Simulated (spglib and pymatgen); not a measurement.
```cif
data_F4NaY
_chemical_formula_sum 'Na1 Y1 F4'
_space_group_name_H-M_alt 'P4/mmm'
_space_group_IT_number 123
_space_group_name_Hall '-P 4 2'
_cell_length_a 3.78100
_cell_length_b 3.78100
_cell_length_c 5.42658
_cell_angle_alpha 90.000
_cell_angle_beta 90.000
_cell_angle_gamma 90.000
loop_
_atom_site_label
_atom_site_type_symbol
_atom_site_symmetry_multiplicity
_atom_site_Wyckoff_symbol
_atom_site_fract_x
_atom_site_fract_y
_atom_site_fract_z
_atom_site_occupancy
Na1 Na 1 a 0.00000 0.00000 0.00000 1
Y1 Y 1 d 0.50000 0.50000 0.50000 1
F1 F 4 i 0.00000 0.50000 0.26613 1
```

Task: Treat the ions as point charges Na +1, Y +3, F -1: what are the Madelung potentials and the lattice sum per formula unit?

Result: Ewald energy -69.90 eV per NaYF4 (-6744 kJ/mol). Potentials: Na (1a) -13.48 V, Y (1d) -27.09 V, F (4i) 11.26 V (zero of potential: the cell average). This is the point-charge term alone, without repulsion, polarisation or covalency.

Structure: Materials Project mp-1220682, relaxed with DFT. Worked out with spglib and pymatgen to 0.01 Å.
